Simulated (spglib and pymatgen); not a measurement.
The cell below is in an arbitrary setting: basis, origin, orientation and order of atoms are not standard.

```
CELL_PARAMETERS angstrom
     11.52162    -6.37475    -8.60950
     -6.43989   -10.33784    -0.23707
      6.23283     4.61940    -5.14648
ATOMIC_POSITIONS crystal
  Cu 0.75455 0.77632 0.82306
  Cu 0.34787 0.58968 0.02624
  Cu 0.01108 0.97036 0.64951
  Cu 0.77760 0.14534 0.86416
  Cu 0.06958 0.14534 0.57218
  Cu 0.96165 0.77632 0.09910
  Cu 0.25455 0.77632 0.80620
  Cu 0.03192 0.22066 0.27804
  Cu 0.23994 0.22066 0.97714
  Cu 0.55497 0.58968 0.33600
  Cu 0.51108 0.97036 0.85477
  Cu 0.46165 0.77632 0.11596
  Cu 0.53192 0.22066 0.68516
  Cu 0.73994 0.22066 0.57002
  Cu 0.05497 0.58968 0.31914
  Cu 0.27760 0.14534 0.45704
  Cu 0.29844 0.39564 0.28743
  Cu 0.56958 0.14534 0.16506
  Cu 0.84787 0.58968 0.04310
  Cu 0.79844 0.39564 0.49269
  Zr 0.09348 0.18300 0.88238
  Zr 0.91974 0.65304 0.27616
  Zr 0.21484 0.56284 0.83407
  Zr 0.40476 0.18300 0.57110
  Zr 0.59468 0.80316 0.30813
  Zr 0.71484 0.56284 0.44765
  Zr 0.90476 0.18300 0.57110
  Zr 0.21604 0.18300 0.25982
  Zr 0.41974 0.65304 0.77616
  Zr 0.38978 0.71296 0.36604
  Zr 0.09468 0.80316 0.69455
  Zr 0.59348 0.18300 0.88238
  Zr 0.71604 0.18300 0.25982
  Zr 0.88978 0.71296 0.86604
```

**Question.** Find the space group, the conventional cell and the occupied Wyckoff positions.

**Answer.** Orthorhombic, point group mmm, Pearson symbol oS68; the primitive cell holds 34 atoms. Sites, in one of the equivalent choices of origin:

Space group Cmce (No. 64); a = 12.682 Å, b = 9.277 Å, c = 9.310 Å, α = β = γ = 90.00°

```json
[
 {"atom": "Zr", "site": "8d", "symmetry": "2..", "x": "0.1887", "y": "0.0000", "z": "0.0000"},
 {"atom": "Zr", "site": "8e", "symmetry": ".2.", "x": "0.2500", "y": "0.2350", "z": "0.2500"},
 {"atom": "Zr", "site": "8f", "symmetry": "m..", "x": "0.0000", "y": "0.1899", "z": "0.1932"},
 {"atom": "Zr", "site": "4b", "symmetry": "2/m..", "x": "0.5000", "y": "0.5000", "z": "0.5000"},
 {"atom": "Cu", "site": "16g", "symmetry": "1", "x": "0.1460", "y": "0.4812", "z": "0.2036"},
 {"atom": "Cu", "site": "16g", "symmetry": "1", "x": "0.3536", "y": "0.2033", "z": "0.0084"},
 {"atom": "Cu", "site": "8f", "symmetry": "m..", "x": "0.0000", "y": "0.3937", "z": "0.3974"}
]
```

The structure is the DFT-relaxed one (GGA, GGA+U or r2SCAN) of Materials Project entry mp-1188077. Worked out with spglib and pymatgen to 0.01 Å.
